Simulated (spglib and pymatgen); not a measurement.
KBrF$_{4}$: tetragonal, a = 6.1395 Å, b = 6.1395 Å, c = 11.0555 Å, α = 90.00°, β = 90.00°, γ = 90.00°.

Problem. Give the spacings of the planes (-2 2 1) and (3 0 -1) and the angle between them.

Solution. d(-2 2 1) = 2.130 Å, d(3 0 -1) = 2.012 Å, angle between normals 135.8°; both lie in the zone [-2 1 -6].

Problem. Give the spacings of the planes (1 1 -2) and (3 1 -1) and the angle between them.

Solution. d(1 1 -2) = 3.414 Å, d(3 1 -1) = 1.912 Å, angle between normals 36.9°; both lie in the zone [1 -5 -2].

Problem. Give the spacings of the planes (213) and (1 3 -1) and the angle between them.

Solution. d(213) = 2.202 Å, d(1 3 -1) = 1.912 Å, angle between normals 62.9°; both lie in the zone [-2 1 1].

Coordinates from mp-23550 of the Materials Project (computed, not measured). Worked out with spglib and pymatgen to 0.01 Å.
